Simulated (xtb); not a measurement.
HCl2Ge, charge +1, singlet, from a rough starting geometry (a state made from the parent by changing its charge); GFN2-xTB (xtb 6.7.1).

The xtb input:
```
$ xtb mol.xyz --gfn 2 --chrg 1 --opt vtight --json

# file mol.xyz
4

Cl    -0.89324360    -1.73062766     0.02859811
Ge     0.15278854     0.03145349     0.02945217
Cl    -0.91060210     1.72989224    -0.02996949
H      1.70656511     0.01893514    -0.03164442
```

Write the output that xtb gives for this input, abridged.


```
   ID    Z sym.   atoms
    1   17 Cl     1, 3
    2   32 Ge     2
    3    1 H      4

           -------------------------------------------------
          |                Calculation Setup                |
           -------------------------------------------------

           -------------------------------------------------
          |                 G F N 2 - x T B                 |
           -------------------------------------------------

          ...................................................
          :                      SETUP                      :
          :.................................................:
          :  # basis functions                  31          :
          :  # atomic orbitals                  28          :
          :  # shells                           10          :
          :  # electrons                        18          :
          :  max. iterations                   250          :
          :  Hamiltonian                  GFN2-xTB          :
          :  restarted?                      false          :
          :  GBSA solvation                  false          :
          :  PC potential                    false          :
          :  electronic temp.          300.0000000     K    :
          :  accuracy                    1.0000000          :
          :  -> integral cutoff          0.2500000E+02      :
          :  -> integral neglect         0.1000000E-07      :
          :  -> SCF convergence          0.1000000E-05 Eh   :
          :  -> wf. convergence          0.1000000E-03 e    :
          :  Broyden damping             0.4000000          :
          :  net charge                          1          :
          :  unpaired electrons                  0          :
          ...................................................

 iter      E             dE          RMSdq      gap      omega  full diag
   1     -9.0411908 -0.904119E+01  0.389E+01    1.13       0.0  T
   2     -9.0801056 -0.389147E-01  0.268E+01    6.65       1.0  T
   3    -11.1570157 -0.207691E+01  0.158E+01    4.26       1.0  T
   4    -11.1289290  0.280867E-01  0.164E+01    3.90       1.0  T
   5    -11.1663822 -0.374531E-01  0.175E+00    4.35       1.0  T
   6    -11.1600483  0.633391E-02  0.261E+00    4.80       1.0  T
   7    -11.1608396 -0.791322E-03  0.252E+00    4.79       1.0  T
   8    -11.1578111  0.302849E-02  0.268E+00    4.04       1.0  T
   9    -11.1704995 -0.126884E-01  0.998E-01    4.30       1.0  T
[...]
         :: total energy             -11.156617524356 Eh    ::
 * total energy  :   -11.1566175 Eh     change       -0.3913563E-09 Eh
 * total energy  :   -11.1571071 Eh     change       -0.4895424E-03 Eh
 * total energy  :   -11.1571177 Eh     change       -0.1068204E-04 Eh
 * total energy  :   -11.1571188 Eh     change       -0.1015425E-05 Eh
 * total energy  :   -11.1571190 Eh     change       -0.2406966E-06 Eh
 * total energy  :   -11.1571191 Eh     change       -0.7294392E-07 Eh
   *** GEOMETRY OPTIMIZATION CONVERGED AFTER 6 ITERATIONS ***
         :: total energy             -11.157119078376 Eh    ::
[...]
       ...                                ...                  ...
        28                          0.9004084              24.5014
      -------------------------------------------------------------
                  HL-Gap            0.1623592 Eh            4.4180 eV
             Fermi-level           -0.5795698 Eh          -15.7709 eV

     #   Z          covCN         q      C6AA      α(0)
     1  17 Cl       0.819     0.224    92.656    14.725
     2  32 Ge       2.565     0.325   214.911    28.699
     3  17 Cl       0.819     0.224    92.651    14.725
     4   1 H        0.927     0.228     0.968     1.539

 Mol. C6AA /au·bohr⁶  :       1203.078880
 Mol. C8AA /au·bohr⁸  :      71185.039692
 Mol. α(0) /au        :         59.687416

Wiberg/Mayer (AO) data.
largest (>0.10) Wiberg bond orders for each atom

 ---------------------------------------------------------------------------
     #   Z sym  total        # sym  WBO       # sym  WBO       # sym  WBO
 ---------------------------------------------------------------------------
     1  17 Cl   1.834 --     2 Ge   1.546     4 H    0.150     3 Cl   0.139
     2  32 Ge   3.740 --     3 Cl   1.546     1 Cl   1.546     4 H    0.649
     3  17 Cl   1.834 --     2 Ge   1.546     4 H    0.150     1 Cl   0.139
     4   1 H    0.948 --     2 Ge   0.649     3 Cl   0.150     1 Cl   0.150
 ---------------------------------------------------------------------------

Topologies differ in total number of bonds
Writing topology from bond orders to xtbtopo.mol

molecular dipole:
                 x           y           z       tot (Debye)
 q only:        0.066       0.024       0.004
   full:       -0.098       0.024       0.027       0.265
molecular quadrupole (traceless):
                xx          xy          yy          xz          yz          zz
 q only:        1.194      -0.014       3.071      -0.055      -0.100      -4.264
  q+dip:        1.352      -0.038       5.775      -0.032      -0.176      -7.127
   full:       -0.160      -0.030       3.448       0.042      -0.091      -3.288

optimized geometry written to: xtbopt.xyz

           -------------------------------------------------
          | TOTAL ENERGY              -11.157119078376 Eh   |
          | GRADIENT NORM               0.003359712533 Eh/α |
          | HOMO-LUMO GAP               4.418019751415 eV   |
           -------------------------------------------------

normal termination of xtb
```
